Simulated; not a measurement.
Consider interstitial H in Si2N2O (Cmc2_1), charge state +1. Method: PBE, PAW (plane waves to 420 eV).

Cell of 80 host sites held at the relaxed PBE lattice; the Γ point alone; Fermi-Dirac width 0.01 eV, spin-restricted; finite-size errors left in. No zero-point or tunnelling terms. The charge state is imposed; whether it is stable for some Fermi level was not computed. Sites that were not tried may lie lower.

Barriers: single points on a 2×2×2 k-point mesh shifted by half a step at the bands' geometries.

Relaxed starting cell (atoms counted from 1):

```
CELL_PARAMETERS angstrom
      8.96278     0.00000     0.00000
      0.00000    11.09675     0.00000
      0.00000     0.00000     9.79339
ATOMIC_POSITIONS crystal
  Si 0.17470 0.07690 0.12603
  Si 0.17629 0.07627 0.63727
  Si 0.17557 0.57638 0.13576
  Si 0.17569 0.57689 0.63626
  Si 0.82248 0.42425 0.38489
  Si 0.82311 0.42452 0.88463
  Si 0.81981 0.92362 0.38528
  Si 0.82337 0.92412 0.88443
  Si 0.82003 0.07466 0.13385
  Si 0.82246 0.07488 0.63442
  Si 0.82260 0.57485 0.13476
  Si 0.82272 0.57497 0.63490
  Si 0.17537 0.42750 0.38654
  Si 0.17592 0.42602 0.88601
  Si 0.17373 0.91768 0.39088
  Si 0.17731 0.92468 0.88498
  N  0.19969 0.07023 0.31318
  N  0.21782 0.06323 0.80895
  N  0.21716 0.56421 0.30834
  N  0.21787 0.56305 0.80827
  N  0.78173 0.43757 0.05702
  N  0.78153 0.43763 0.55695
  N  0.78174 0.93759 0.05682
  N  0.78106 0.93769 0.55714
  N  0.78208 0.06154 0.30708
  N  0.78271 0.06173 0.80679
  N  0.78084 0.56102 0.30696
  N  0.78094 0.56132 0.80692
  N  0.21785 0.43901 0.05849
  N  0.21845 0.43982 0.55830
  N  0.21962 0.93910 0.05849
  N  0.21965 0.93908 0.55912
  O  0.50005 0.35574 0.11010
  O  0.49983 0.35501 0.60851
  O  0.50038 0.85647 0.10978
  O  0.50071 0.85623 0.60970
  O  0.49814 0.13958 0.35684
  O  0.50047 0.14401 0.85889
  O  0.49962 0.64492 0.35937
  O  0.49984 0.64471 0.86000
  Si 0.67707 0.32534 0.13444
  Si 0.67697 0.32525 0.63470
  Si 0.67720 0.82436 0.13429
  Si 0.67719 0.82446 0.63525
  Si 0.32926 0.18236 0.39024
  Si 0.32506 0.17610 0.88459
  Si 0.32408 0.67533 0.38631
  Si 0.32361 0.67488 0.88602
  Si 0.32374 0.32759 0.13533
  Si 0.32323 0.32826 0.63725
  Si 0.32463 0.82515 0.13477
  Si 0.32524 0.82546 0.63704
  Si 0.67677 0.17398 0.38449
  Si 0.67749 0.17454 0.88402
  Si 0.67688 0.67386 0.38496
  Si 0.67697 0.67413 0.88477
  N  0.71733 0.31093 0.30716
  N  0.71885 0.31148 0.80660
  N  0.71814 0.81107 0.30666
  N  0.71934 0.81132 0.80708
  N  0.28308 0.18903 0.05811
  N  0.28068 0.18998 0.55914
  N  0.28094 0.68894 0.05828
  N  0.28034 0.68989 0.55778
  N  0.28190 0.31414 0.30852
  N  0.28219 0.31341 0.80892
  N  0.28375 0.81495 0.30808
  N  0.28281 0.81272 0.80874
  N  0.71739 0.18779 0.05674
  N  0.71700 0.18734 0.55654
  N  0.71810 0.68754 0.05702
  N  0.71816 0.68768 0.55696
  O  0.99839 0.10719 0.11162
  O  0.00009 0.10524 0.60579
  O  0.99926 0.60608 0.10999
  O  0.99934 0.60618 0.60950
  O  0.99997 0.39305 0.35973
  O  0.00011 0.39426 0.85980
  O  0.99849 0.89523 0.36043
  O  0.00091 0.89491 0.86081
  H  0.09897 0.10951 0.34143
```
Cell charge +1.

End state 1 differs by these moves (Å; atoms that move under 0.08 Å are left out):

```csv
atom,element,Δx,Δy,Δz
1,Si,0.02,-0.07,0.06
17,N,0.19,-0.13,-0.07
33,O,-0.02,0.00,0.15
37,O,0.02,0.18,0.00
45,Si,-0.04,-0.19,-0.01
49,Si,-0.01,-0.04,-0.09
65,N,-0.27,-0.14,-0.08
81,H,0.42,1.75,-0.63
```

Question: Predict the forward and backward barriers to end state 1 from PBE, PAW.

Answer: forward 1.55 eV, backward 1.34 eV; at the saddle point atom 81 has neighbours N at 1.37, N at 1.47; Si at 1.81, Si at 2.19 Å. The saddle point's order was not checked.

End state 2 differs by these moves (Å; atoms that move under 0.08 Å are left out):

| atom | element | Δx | Δy | Δz |
|---|---|---|---|---|
| 2 | Si | -0.05 | -0.10 | 0.03 |
| 15 | Si | 0.03 | 0.09 | -0.07 |
| 17 | N | 0.16 | -0.07 | -0.08 |
| 34 | O | 0.00 | -0.11 | -0.02 |
| 37 | O | 0.00 | 0.06 | 0.18 |
| 45 | Si | -0.06 | -0.06 | -0.14 |
| 62 | N | -0.26 | 0.10 | -0.09 |
| 81 | H | 0.42 | 1.37 | 1.82 |

Question: Give the forward and backward barriers to end state 2 at the level PBE, PAW.

Answer: forward 2.05 eV, backward 1.84 eV; at the saddle point atom 81 has neighbours N at 1.45, N at 1.51; Si at 1.77, Si at 2.19 Å. The saddle point's order was not checked.
